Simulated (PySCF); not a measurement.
Gas-phase reaction: 3 GeF₂ + 2 SF₃ = 3 GeF₄ + S₂

Energies from PySCF, thermal terms from the rigid-rotor harmonic-oscillator model, ideal gas at 1 bar. † marks an energy on the PBE0/def2-TZVP geometry and frequencies. MP2 and CCSD(T) freeze the core. Open shells (unrestricted): SF₃ (multiplicity 2), S₂ (multiplicity 3); the rest are closed-shell singlets. Ge: all electrons, no relativistic terms. MP2 isn't extrapolated to the basis-set limit. CCSD(T) isn't extrapolated to the basis-set limit.

PBE0/def2-SVP† gives ΔH°(298 K) = -1050 kJ.

Task: What do CCSD(T)/def2-SVP†, PBE/def2-TZVP†, MP2/def2-TZVPP† give?

Result: CCSD(T)/def2-SVP†: -1227 kJ; PBE/def2-TZVP†: -781 kJ; MP2/def2-TZVPP†: -1151 kJ. For scale, ΔH°(298 K) is -1050 kJ at this level, -917 kJ at ωB97M-V/def2-TZVP†, and runs from -1304 to 51 kJ over the 20 levels computed.
